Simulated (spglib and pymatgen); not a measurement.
Space group Fd-3m, origin choice 1 (No. 227); a = 10.4316 Å, b = 10.4316 Å, c = 10.4316 Å, α = 90.00°, β = 90.00°, γ = 90.00°

| atom | site | symmetry | x | y | z |
|---|---|---|---|---|---|
| Sn | 16c | .-3m | 0.1250 | 0.1250 | 0.1250 |
| S | 32e | .3m | 0.3720 | 0.3720 | 0.3720 |

Task: Decompose the zone-centre vibrations into irreducible representations and say which are IR or Raman active.

Result: Point group m-3m, 12 atoms in the primitive cell, 36 modes. Γ = A1g + Eg + T1g + 2T2g + 2A2u + 2Eu + 4T1u + 2T2u. Acoustic: T1u. IR active: 3T1u. Raman active: A1g + Eg + 2T2g. Silent: T1g + 2A2u + 2Eu + 2T2u. (Labels as in phonopy's character tables, standard setting.)

Coordinates from mp-1095397 of the Materials Project (computed, not measured). Analysis: spglib and pymatgen, 0.01 Å.
